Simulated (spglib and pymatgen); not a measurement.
Space group P6₃mc (No. 186); a = b = 4.8754 Å, c = 7.7972 Å, α = β = 90.00°, γ = 120.00°

```tsv
atom	site	symmetry	x	y	z
Pr	2a	3m.	0.0000	0.0000	0.4935
Ag	2b	3m.	0.6667	0.3333	0.3008
Pb	2b	3m.	0.3333	0.6667	0.2129
```

Compute the powder pattern for neutron radiation (λ = 1.5401 Å).

Simulated powder pattern, neutron, λ = 1.5401 Å (kinematic, ideal powder, no thermal factors, coherent scattering alone; the 30 strongest lines at most, above 1 %, up to 2θ = 90°):

```json
[
 {"2θ (°)": "21.02", "I/Imax (%)": "6.9", "hkl": "(1 0 -1 0)"},
 {"2θ (°)": "22.78", "I/Imax (%)": "15", "hkl": "(0002)"},
 {"2θ (°)": "23.94", "I/Imax (%)": "24", "hkl": "(1 0 -1 1)"},
 {"2θ (°)": "31.19", "I/Imax (%)": "86", "hkl": "(1 0 -1 2)"},
 {"2θ (°)": "36.83", "I/Imax (%)": "100", "hkl": "(1 1 -2 0)"},
 {"2θ (°)": "40.72", "I/Imax (%)": "42", "hkl": "(1 0 -1 3)"},
 {"2θ (°)": "42.79", "I/Imax (%)": "1.8", "hkl": "(2 0 -2 0)"},
 {"2θ (°)": "43.75", "I/Imax (%)": "27", "hkl": "(1 1 -2 2)"},
 {"2θ (°)": "44.41", "I/Imax (%)": "7.8", "hkl": "(2 0 -2 1)"},
 {"2θ (°)": "46.54", "I/Imax (%)": "8.2", "hkl": "(0004)"},
 {"2θ (°)": "49.01", "I/Imax (%)": "38", "hkl": "(2 0 -2 2)"},
 {"2θ (°)": "56.06", "I/Imax (%)": "24", "hkl": "(2 0 -2 3)"},
 {"2θ (°)": "57.70", "I/Imax (%)": "2.2", "hkl": "(2 1 -3 0)"},
 {"2θ (°)": "59.02", "I/Imax (%)": "9.7", "hkl": "(2 1 -3 1)"},
 {"2θ (°)": "60.77", "I/Imax (%)": "32", "hkl": "(1 1 -2 4)"},
 {"2θ (°)": "62.85", "I/Imax (%)": "51", "hkl": "(2 1 -3 2)"},
 {"2θ (°)": "63.53", "I/Imax (%)": "35", "hkl": "(1 0 -1 5)"},
 {"2θ (°)": "66.34", "I/Imax (%)": "38", "hkl": "(3 0 -3 0)"},
 {"2θ (°)": "68.98", "I/Imax (%)": "36", "hkl": "(2 1 -3 3)"},
 {"2θ (°)": "71.14", "I/Imax (%)": "13", "hkl": "(3 0 -3 2)"},
 {"2θ (°)": "75.75", "I/Imax (%)": "27", "hkl": "(2 0 -2 5)"},
 {"2θ (°)": "76.63", "I/Imax (%)": "4.3", "hkl": "(1 0 -1 6)"},
 {"2θ (°)": "78.36", "I/Imax (%)": "31", "hkl": "(2 2 -4 0)"},
 {"2θ (°)": "82.90", "I/Imax (%)": "11", "hkl": "(2 2 -4 2)"},
 {"2θ (°)": "83.36", "I/Imax (%)": "6.2", "hkl": "(3 1 -4 1)"},
 {"2θ (°)": "84.37", "I/Imax (%)": "4.3", "hkl": "(1 1 -2 6)"},
 {"2θ (°)": "84.89", "I/Imax (%)": "21", "hkl": "(3 0 -3 4)"},
 {"2θ (°)": "86.72", "I/Imax (%)": "35", "hkl": "(3 1 -4 2)"},
 {"2θ (°)": "87.33", "I/Imax (%)": "47", "hkl": "(2 1 -3 5)"},
 {"2θ (°)": "88.19", "I/Imax (%)": "3.7", "hkl": "(2 0 -2 6)"}
]
```

The structure is the DFT-relaxed one (GGA, GGA+U or r2SCAN) of Materials Project entry mp-19712. Analysis: spglib and pymatgen, 0.01 Å.
